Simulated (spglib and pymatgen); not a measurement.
Simulated powder pattern, Cu Kα1, λ = 1.54056 Å (kinematic, ideal powder, no thermal factors, no anomalous dispersion; the 14 strongest lines at most, above 1 %, up to 2θ = 90°):

| 2θ (°) | I/Imax (%) |
|---|---|
| 18.56 | 51 |
| 19.70 | 25 |
| 22.62 | 42 |
| 27.59 | 99 |
| 30.29 | 29 |
| 30.88 | 100 |
| 32.37 | 38 |
| 34.69 | 17 |
| 34.70 | 16 |
| 38.00 | 17 |
| 41.84 | 21 |
| 42.26 | 17 |
| 48.18 | 19 |
| 58.70 | 19 |

Task: Which structure gives this pattern?
A) Co2Te3O8, C2/c (No. 15), a = 12.6968 Å, b = 5.1660 Å, c = 11.5525 Å, α = γ = 90.00°, β = 98.93°
B) CoTeO4, P2₁/c (No. 14), a = 5.5452 Å, b = 4.6542 Å, c = 5.5636 Å, α = γ = 90.00°, β = 112.47°
C) Bi2TeO6, Cmce (No. 64), a = 5.3722 Å, b = 16.6139 Å, c = 5.3831 Å, α = β = γ = 90.00°
D) HgTeO3, P-1 (No. 2), a = 6.1979 Å, b = 7.4151 Å, c = 7.5221 Å, α = 93.15°, β = 113.76°, γ = 92.41°

Result: A, Co2Te3O8, C2/c (No. 15), a = 12.6968 Å, b = 5.1660 Å, c = 11.5525 Å, α = γ = 90.00°, β = 98.93°

Other candidates: HgTeO3, DFT-relaxed, Materials Project mp-28318; Bi2TeO6, DFT-relaxed, Materials Project mp-27251; CoTeO4, DFT-relaxed, Materials Project mp-1226075.

The structure is the DFT-relaxed one (GGA, GGA+U or r2SCAN) of Materials Project entry mp-18855. Analysis: spglib and pymatgen, 0.01 Å.
